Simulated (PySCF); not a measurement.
Gas-phase reaction: 2 SbH₃ + 3 N₂ + 3 F₂ ⇌ 2 SbF₃ + 3 N₂H₂

Computed with PySCF (xtb for GFN2) and rigid-rotor harmonic-oscillator thermochemistry at 1 bar. † marks an energy on the PBE0/def2-TZVP geometry and frequencies; other levels use their own. MP2 and CCSD(T) freeze the core. All species are closed-shell singlets. B3LYP is the form with VWN-RPA correlation. Sb: scalar-relativistic def2 core potential, no spin-orbit coupling. MP2 isn't extrapolated to the basis-set limit; its ΔH°(298 K) is -1158.1 kJ in def2-SVP and -1323.0 kJ in def2-TZVPP. CCSD(T) isn't extrapolated to the basis-set limit; its ΔH°(298 K) is -1083.2 kJ in def2-SVP and -1245.6 kJ in def2-TZVPP. The harmonic model lacks anharmonicity and excited electronic states, which grow with temperature; levels with a mode under 35 cm⁻¹ are left out.

| level | ΔE electronic, kJ | ΔH°(298 K), kJ | ΔS°(298 K), J/K | ΔG°(600 K), kJ |
|---|---|---|---|---|
| B3LYP/def2-TZVP† | -1400 | -1322 | -386 | -1089 |
| BLYP/def2-TZVP† | -1354 | -1276 | -386 | -1042 |
| CCSD(T)/def2-SVP† | -1162 | -1083 | -386 | -850 |
| GFN2-xTB | -1807 | -1730 | -359 | -1513 |
| MP2/def2-SVP† | -1237 | -1158 | -386 | -925 |
| MP2/def2-TZVPP† | -1401 | -1323 | -386 | -1089 |
| PBE0/def2-TZVP | -1429 | -1351 | -386 | -1117 |
ΔH° is lowest at GFN2-xTB and highest at CCSD(T)/def2-SVP†. No reference value is set beside these.
